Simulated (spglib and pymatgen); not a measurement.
Space group Pmmn, origin choice 1 (No. 59); a = 3.672 Å, b = 10.400 Å, c = 12.072 Å, α = β = γ = 90.00°

```json
[
 {"atom": "Ho", "site": "2b", "symmetry": "mm2", "x": "0.5000", "y": "0.0000", "z": "0.4783"},
 {"atom": "Ho", "site": "4e", "symmetry": "m..", "x": "0.5000", "y": "0.1824", "z": "0.2060"},
 {"atom": "Co", "site": "2b", "symmetry": "mm2", "x": "0.5000", "y": "0.0000", "z": "0.0132"},
 {"atom": "Co", "site": "4e", "symmetry": "m..", "x": "0.0000", "y": "0.2033", "z": "0.5691"},
 {"atom": "Co", "site": "4e", "symmetry": "m..", "x": "0.0000", "y": "0.3799", "z": "0.2902"},
 {"atom": "Co", "site": "4e", "symmetry": "m..", "x": "0.0000", "y": "0.1668", "z": "0.0048"},
 {"atom": "Co", "site": "2a", "symmetry": "mm2", "x": "0.0000", "y": "0.0000", "z": "0.8444"},
 {"atom": "Co", "site": "2a", "symmetry": "mm2", "x": "0.0000", "y": "0.0000", "z": "0.2967"},
 {"atom": "P", "site": "4e", "symmetry": "m..", "x": "0.0000", "y": "0.1892", "z": "0.3845"},
 {"atom": "P", "site": "2a", "symmetry": "mm2", "x": "0.0000", "y": "0.0000", "z": "0.1179"},
 {"atom": "P", "site": "4e", "symmetry": "m..", "x": "0.0000", "y": "0.3462", "z": "0.1066"},
 {"atom": "P", "site": "2a", "symmetry": "mm2", "x": "0.0000", "y": "0.0000", "z": "0.6563"}
]
```

Primitive lattice vectors (Å):
```
 3.6725   0.0000   0.0000
 0.0000  10.4002   0.0000
 0.0000   0.0000  12.0722
```

Problem. Compute the reciprocal basis b1, b2, b3 (a_i·b_j = 2π δ_ij).

Solution. rows in 1/Å:
```
1.7109  0.0000  0.0000
0.0000  0.6041  0.0000
0.0000  0.0000  0.5205
```

Zone volume 0.5380 Å⁻³.

Problem. Reduce the Γ-centred 6×4×2 Monkhorst–Pack mesh by symmetry and time reversal: how many points are left?

Solution. 24 of 48.

The structure is the DFT-relaxed one (GGA, GGA+U or r2SCAN) of Materials Project entry mp-1224463. (spglib and pymatgen; tolerance 0.01 Å.)
